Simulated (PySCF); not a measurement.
Gas-phase reaction: WO2Cl2 + O2 + 4 H ⇌ WO2(OH)2 + 2 HCl

Computed with PySCF (xtb for GFN2) and rigid-rotor harmonic-oscillator thermochemistry at 1 bar. † marks an energy on the PBE0/def2-TZVP geometry and frequencies; other levels use their own. Open shells (unrestricted): O2 (multiplicity 3), H (multiplicity 2); the rest are closed-shell singlets. GFN2 has no spin-polarisation term. W: scalar-relativistic def2 core potential, no spin-orbit coupling. Warning, point group unlike the PBE0 one: WO2(OH)2 (GFN2-xTB).

PBE0/def2-SVP† gives ΔH°(298 K) = -1211 kJ.

**Question.** What do ωB97X-V/def2-TZVP†, GFN2-xTB, PBE/def2-SVP give?

**Answer.** ωB97X-V/def2-TZVP†: -1266 kJ; GFN2-xTB: -1542 kJ; PBE/def2-SVP: -1186 kJ. For scale, ΔH°(298 K) is -1211 kJ at this level, -1288 kJ at ωB97M-V/def2-TZVP†, and runs from -1542 to -1038 kJ over the 18 levels computed.
